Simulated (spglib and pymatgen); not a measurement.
## NdPd3S4: one structure

```cif
data_Nd2Pd6S8
_chemical_formula_sum 'Nd2 Pd6 S8'
_space_group_name_H-M_alt 'Pm-3n'
_space_group_IT_number 223
_space_group_name_Hall '-P 4n 2 3'
_cell_length_a 6.73292
_cell_length_b 6.73292
_cell_length_c 6.73292
_cell_angle_alpha 90.000
_cell_angle_beta 90.000
_cell_angle_gamma 90.000
loop_
_atom_site_label
_atom_site_type_symbol
_atom_site_symmetry_multiplicity
_atom_site_Wyckoff_symbol
_atom_site_fract_x
_atom_site_fract_y
_atom_site_fract_z
_atom_site_occupancy
Nd1 Nd 2 a 0.00000 0.00000 0.00000 1
Pd1 Pd 6 c 0.00000 0.50000 0.25000 1
S1 S 8 e 0.25000 0.25000 0.25000 1
```

**Question.** Which lines does a powder of this crystal give with Cu Kα1 radiation (λ = 1.54056 Å)?

**Answer.** Simulated powder pattern, Cu Kα1, λ = 1.54056 Å (kinematic, ideal powder, no thermal factors, no anomalous dispersion; the 30 strongest lines at most, above 1 %, up to 2θ = 90°):

```
2θ (°)  d (Å)  I/Imax (%)          hkl
------  -----  ----------  -----------
18.62   4.761         3.0        (110)
26.45   3.366         8.8        (200)
29.64   3.011          97        (210)
32.55   2.749         100        (211)
37.76   2.380          14        (220)
46.70   1.944          18        (222)
48.72   1.867          23        (320)
50.69   1.799          56        (321)
54.47   1.683          31        (400)
61.55   1.506         4.0        (420)
63.24   1.469          20        (421)
64.91   1.435          13        (332)
68.18   1.374         4.6        (422)
76.06   1.250          17  (432)+(520)
77.60   1.229          15        (521)
80.66   1.190          19        (440)
86.70   1.122         1.9  (442)+(600)
88.20   1.107         4.1        (610)
89.70   1.092          17  (532)+(611)
```

The structure is the DFT-relaxed one (GGA, GGA+U or r2SCAN) of Materials Project entry mp-15227. By spglib and pymatgen, symprec 0.01 Å.
